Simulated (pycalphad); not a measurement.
Source of the numbers: pycalphad with the COST 507 light-alloy database (1999); pressure 1 atm. The data set is of 1999 and partly superseded. Amounts are mole fractions of atoms.

Q: Compare equilibrium and Scheil-Gulliver solidification of Al-12.35Sn-0.48Zn (at.%).

A: Both start at the liquidus, 881 K. In full equilibrium the last liquid goes at 499 K (range 382 K), and at 480 K the alloy holds FCC_A1 + BCT_A5. With no diffusion in the solid (Scheil-Gulliver, steps of 2 K) the liquid lasts to an invariant point at 471 K (range 410 K), where the last 0.02 of it freezes; the solid then holds FCC_A1 0.87, BCT_A5 0.12, HCP_ZN under 0.01.

```tsv
last step ahead of the change, T (K)	liquid left there	liquid composition there (at.%)	solids forming below it
881	1.00	12.3 Sn, 0.48 Zn	FCC_A1
497	0.13	96.1 Sn, 2.1 Zn	BCT_A5 + FCC_A1
471	0.02	85.4 Sn, 13.4 Zn	BCT_A5 + FCC_A1 + HCP_ZN
```
Solids once formed stay as they are in this model, so peritectic reactions do not proceed; the changes are located to one step.

FCC_A1 is fcc; HCP_ZN is hcp (Zn); BCT_A5 is bct (Sn).
